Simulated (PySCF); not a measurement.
Gas-phase reaction: 2 BH₂ ⇌ BH₃ + BH

Energies from PySCF (xtb for GFN2), thermal terms from the rigid-rotor harmonic-oscillator model, ideal gas at 1 bar. Table values come from the NASA 1993 polynomials. After a fit of one offset per element over all species, the range-separated, M06-2X, PBE0/def2-QZVP and CCSD(T)/def2-TZVPP enthalpies, where run, lie to one side of the table for BH₂ (+121 kJ/mol): a fault of the table's entry, another state or a shared error of the levels is possible; this was not checked at source. † marks an energy on the PBE0/def2-TZVP geometry and frequencies; other levels use their own. MP2 freezes the core. 6-31G* has spherical d functions here. Open shells (unrestricted): BH₂ (multiplicity 2); the rest are closed-shell singlets. GFN2 has no spin-polarisation term. B3LYP is the form with VWN-RPA correlation. For this reaction the table lies outside the span of B3LYP, CCSD(T), M06-2X, MP2, PBE0, r2SCAN, ωB97M-V, ωB97X-V in their largest bases here; which side is off was not settled. MP2 isn't extrapolated to the basis-set limit. The table's entry may be an old estimate for BH₂, BH₃, BH (not checked at source).

```tsv
level	ΔH°(298 K), kJ
table	147.7
B3LYP/def2-TZVP†	___
BLYP/def2-TZVP†	-77.3
GFN2-xTB	-108.9
HF/6-31G*	___
M06-2X/def2-TZVP†	___
MP2/def2-TZVPP†	-76.4
PBE0/def2-SVP†	-53.8
r2SCAN/def2-TZVP†	___
ωB97M-V/def2-TZVP†	-104.2
ωB97X-V/def2-TZVP†	-90.8
```

Q: Fill in the missing entries.

A: 
- B3LYP/def2-TZVP†, ΔH°(298 K), kJ: -76.1
- HF/6-31G*, ΔH°(298 K), kJ: -17.4
- M06-2X/def2-TZVP†, ΔH°(298 K), kJ: -82.0
- r2SCAN/def2-TZVP†, ΔH°(298 K), kJ: -36.0
